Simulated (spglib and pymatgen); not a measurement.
## Nb5Ga4 in P6₃/mcm

Space group P6₃/mcm (No. 193); a = b = 7.9753 Å, c = 5.4565 Å, α = β = 90.00°, γ = 120.00°

```json
[
 {"atom": "Nb", "site": "4d", "symmetry": "3.2", "x": "0.3333", "y": "0.6667", "z": "0.0000"},
 {"atom": "Nb", "site": "6g", "symmetry": "m2m", "x": "0.2800", "y": "0.2800", "z": "0.7500"},
 {"atom": "Ga", "site": "2b", "symmetry": "-3.m", "x": "0.0000", "y": "0.0000", "z": "0.0000"},
 {"atom": "Ga", "site": "6g", "symmetry": "m2m", "x": "0.3844", "y": "0.3844", "z": "0.2500"}
]
```

Expand the sites to the full conventional cell.

18 atoms, in fractional coordinates:

| atom | x | y | z |
|---|---|---|---|
| Nb | 0.3333 | 0.6667 | 0.0000 |
| Nb | 0.3333 | 0.6667 | 0.5000 |
| Nb | 0.6667 | 0.3333 | 0.0000 |
| Nb | 0.6667 | 0.3333 | 0.5000 |
| Nb | 0.0000 | 0.2800 | 0.2500 |
| Nb | 0.0000 | 0.7200 | 0.7500 |
| Nb | 0.2800 | 0.0000 | 0.2500 |
| Nb | 0.2800 | 0.2800 | 0.7500 |
| Nb | 0.7200 | 0.0000 | 0.7500 |
| Nb | 0.7200 | 0.7200 | 0.2500 |
| Ga | 0.0000 | 0.0000 | 0.0000 |
| Ga | 0.0000 | 0.0000 | 0.5000 |
| Ga | 0.0000 | 0.3844 | 0.7500 |
| Ga | 0.0000 | 0.6156 | 0.2500 |
| Ga | 0.3844 | 0.0000 | 0.7500 |
| Ga | 0.3844 | 0.3844 | 0.2500 |
| Ga | 0.6156 | 0.0000 | 0.2500 |
| Ga | 0.6156 | 0.6156 | 0.7500 |

Structure: Materials Project mp-18032, relaxed with DFT. By spglib and pymatgen, symprec 0.01 Å.
